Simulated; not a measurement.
System: sum formula H₂GeO₂, charge -1, multiplicity 2. 
Coordinates optimised at B3LYP-D3(BJ)/def2-TZVP:
```xyz
5

Ge    -0.0803    -0.0382     0.4889
O      0.5638    -1.2818    -0.8336
H      1.2247    -0.7893    -1.3335
O     -0.3012     1.4068    -0.7654
H     -0.7565     1.0123    -1.5180
```
Charge -1, spin multiplicity 2.

Computed values are from the program. Correlated levels leave the core frozen unless marked. Open shells are spin-unrestricted. No spin-orbit coupling. Frozen are the shells of the preceding noble gas and the d and f shells that filled before the atom's block. No relativistic terms. CBS marks a two-point X^-3 extrapolation of the correlation energy; Hartree-Fock from the larger set. The bracket is a focal-point correction in the basis named.

| Item | Result |
|---|---|
| total energy | -2227.1310 Eh at RI-MP2/CBS(aug-cc-pVTZ,aug-cc-pVQZ)+[CCSD(T)-MP2]/aug-cc-pVDZ |
| zero-point energy | 64.6 kJ/mol at B3LYP-D3(BJ)/def2-TZVP, harmonic |
| highest harmonic wavenumber | 3782 cm⁻¹ at B3LYP-D3(BJ)/def2-TZVP |
| T1 diagnostic | 0.017 at CCSD/cc-pVTZ |
